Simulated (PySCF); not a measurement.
Gas-phase reaction: 3 AlH(CH₃)₂ + C₃H₄ (cyclic) ⇌ 3 AlCH₃ + 2 C₃H₈

Method: PySCF energies plus ideal-gas RRHO corrections (1 bar). † marks an energy on the PBE0/def2-TZVP geometry and frequencies; other levels use their own. MP2 freezes the core. 6-31G* has spherical d functions here. All species are closed-shell singlets. AlH(CH₃)₂, AlCH₃: computed as isolated molecules; such fragments, hydroxides, amides, oligomers or adducts are transient or little studied in the gas. MP2 isn't extrapolated to the basis-set limit.

PBE/def2-TZVP† gives ΔH°(298 K) = 38 kJ.

**Question.** What do HF/6-31G*, MP2/def2-TZVPP†, HF/def2-TZVP† give?

**Answer.** HF/6-31G*: -34 kJ; MP2/def2-TZVPP†: 62 kJ; HF/def2-TZVP†: 9 kJ. For scale, ΔH°(298 K) is 38 kJ at this level, 39 kJ at ωB97M-V/def2-TZVP†, and runs from -34 to 91 kJ over the 19 levels computed.
